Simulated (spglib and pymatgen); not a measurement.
## Er6GaCo2: a form to analyse

Space group Immm (No. 71); a = 9.219 Å, b = 9.421 Å, c = 9.864 Å, α = β = γ = 90.00°

| atom | site | symmetry | x | y | z |
|---|---|---|---|---|---|
| Er | 8l | m.. | 0.0000 | 0.2996 | 0.2672 |
| Er | 8m | .m. | 0.1957 | 0.0000 | 0.3188 |
| Er | 8n | ..m | 0.2169 | 0.1833 | 0.0000 |
| Ga | 2b | mmm | 0.5000 | 0.0000 | 0.0000 |
| Ga | 2d | mmm | 0.0000 | 0.5000 | 0.0000 |
| Co | 4h | m2m | 0.0000 | 0.1253 | 0.5000 |
| Co | 4i | mm2 | 0.0000 | 0.0000 | 0.1138 |

Question: List the strongest reflections for Cu Kα radiation (λ = 1.54184 Å).

Answer: Simulated powder pattern, Cu Kα, λ = 1.54184 Å (kinematic, ideal powder, no thermal factors, no anomalous dispersion; the 30 strongest lines at most, above 1 %, up to 2θ = 90°):

| 2θ (°) | I/Imax (%) | hkl |
|---|---|---|
| 26.47 | 17 | (202) |
| 27.07 | 5.6 | (220) |
| 28.76 | 16 | (013) |
| 29.86 | 19 | (031) |
| 30.06 | 8.1 | (130) |
| 30.60 | 22 | (310) |
| 32.69 | 100 | (222) |
| 34.84 | 38 | (213) |
| 35.25 | 41 | (132) |
| 35.78 | 32 | (231) |
| 36.07 | 16 | (321) |
| 36.44 | 16 | (004) |
| 38.21 | 7.3 | (040) |
| 39.08 | 20 | (400) |
| 40.17 | 12 | (303) |
| 41.33 | 13 | (024) |
| 44.72 | 5.7 | (323) |
| 54.50 | 8.1 | (404) |
| 54.97 | 13 | (035) |
| 56.27 | 5.5 | (053) |
| 57.29 | 7.7 | (503) |
| 57.36 | 14 | (350) |
| 58.18 | 5.9 | (424) |
| 58.81 | 6.4 | (060) |
| 58.99 | 7.5 | (325) |
| 59.72 | 8.3 | (206) |
| 60.05 | 13 | (253) |
| 61.25 | 24 | (532) |
| 69.89 | 7.7 | (354) |
| 87.82 | 9.1 | (282) |

Coordinates from mp-1190071 of the Materials Project (computed, not measured). Worked out with spglib and pymatgen to 0.01 Å.
